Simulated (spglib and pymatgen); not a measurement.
Space group Fm-3m (No. 225); a = b = c = 8.012 Å, α = β = γ = 90.00°

```json
[
 {"atom": "K", "site": "8c", "symmetry": "-43m", "x": "0.2500", "y": "0.2500", "z": "0.2500"},
 {"atom": "Li", "site": "4b", "symmetry": "m-3m", "x": "0.5000", "y": "0.5000", "z": "0.5000"},
 {"atom": "Rh", "site": "4a", "symmetry": "m-3m", "x": "0.0000", "y": "0.0000", "z": "0.0000"},
 {"atom": "F", "site": "24e", "symmetry": "4m.m", "x": "0.0000", "y": "0.0000", "z": "0.2480"}
]
```

Task: List all atoms of the conventional cell.

Result: 40 atoms, in fractional coordinates:

```json
[
 {"atom": "K", "x": "0.2500", "y": "0.2500", "z": "0.2500"},
 {"atom": "K", "x": "0.2500", "y": "0.2500", "z": "0.7500"},
 {"atom": "K", "x": "0.2500", "y": "0.7500", "z": "0.2500"},
 {"atom": "K", "x": "0.2500", "y": "0.7500", "z": "0.7500"},
 {"atom": "K", "x": "0.7500", "y": "0.2500", "z": "0.2500"},
 {"atom": "K", "x": "0.7500", "y": "0.2500", "z": "0.7500"},
 {"atom": "K", "x": "0.7500", "y": "0.7500", "z": "0.2500"},
 {"atom": "K", "x": "0.7500", "y": "0.7500", "z": "0.7500"},
 {"atom": "Li", "x": "0.0000", "y": "0.0000", "z": "0.5000"},
 {"atom": "Li", "x": "0.0000", "y": "0.5000", "z": "0.0000"},
 {"atom": "Li", "x": "0.5000", "y": "0.0000", "z": "0.0000"},
 {"atom": "Li", "x": "0.5000", "y": "0.5000", "z": "0.5000"},
 {"atom": "Rh", "x": "0.0000", "y": "0.0000", "z": "0.0000"},
 {"atom": "Rh", "x": "0.0000", "y": "0.5000", "z": "0.5000"},
 {"atom": "Rh", "x": "0.5000", "y": "0.0000", "z": "0.5000"},
 {"atom": "Rh", "x": "0.5000", "y": "0.5000", "z": "0.0000"},
 {"atom": "F", "x": "0.0000", "y": "0.0000", "z": "0.2480"},
 {"atom": "F", "x": "0.0000", "y": "0.0000", "z": "0.7520"},
 {"atom": "F", "x": "0.0000", "y": "0.2480", "z": "0.0000"},
 {"atom": "F", "x": "0.0000", "y": "0.2520", "z": "0.5000"},
 {"atom": "F", "x": "0.0000", "y": "0.5000", "z": "0.2520"},
 {"atom": "F", "x": "0.0000", "y": "0.5000", "z": "0.7480"},
 {"atom": "F", "x": "0.0000", "y": "0.7480", "z": "0.5000"},
 {"atom": "F", "x": "0.0000", "y": "0.7520", "z": "0.0000"},
 {"atom": "F", "x": "0.2480", "y": "0.0000", "z": "0.0000"},
 {"atom": "F", "x": "0.2480", "y": "0.5000", "z": "0.5000"},
 {"atom": "F", "x": "0.2520", "y": "0.0000", "z": "0.5000"},
 {"atom": "F", "x": "0.2520", "y": "0.5000", "z": "0.0000"},
 {"atom": "F", "x": "0.5000", "y": "0.0000", "z": "0.2520"},
 {"atom": "F", "x": "0.5000", "y": "0.0000", "z": "0.7480"},
 {"atom": "F", "x": "0.5000", "y": "0.2480", "z": "0.5000"},
 {"atom": "F", "x": "0.5000", "y": "0.2520", "z": "0.0000"},
 {"atom": "F", "x": "0.5000", "y": "0.5000", "z": "0.2480"},
 {"atom": "F", "x": "0.5000", "y": "0.5000", "z": "0.7520"},
 {"atom": "F", "x": "0.5000", "y": "0.7480", "z": "0.0000"},
 {"atom": "F", "x": "0.5000", "y": "0.7520", "z": "0.5000"},
 {"atom": "F", "x": "0.7480", "y": "0.0000", "z": "0.5000"},
 {"atom": "F", "x": "0.7480", "y": "0.5000", "z": "0.0000"},
 {"atom": "F", "x": "0.7520", "y": "0.0000", "z": "0.0000"},
 {"atom": "F", "x": "0.7520", "y": "0.5000", "z": "0.5000"}
]
```

The structure is the DFT-relaxed one (GGA, GGA+U or r2SCAN) of Materials Project entry mp-1111665. By spglib and pymatgen, symprec 0.01 Å.
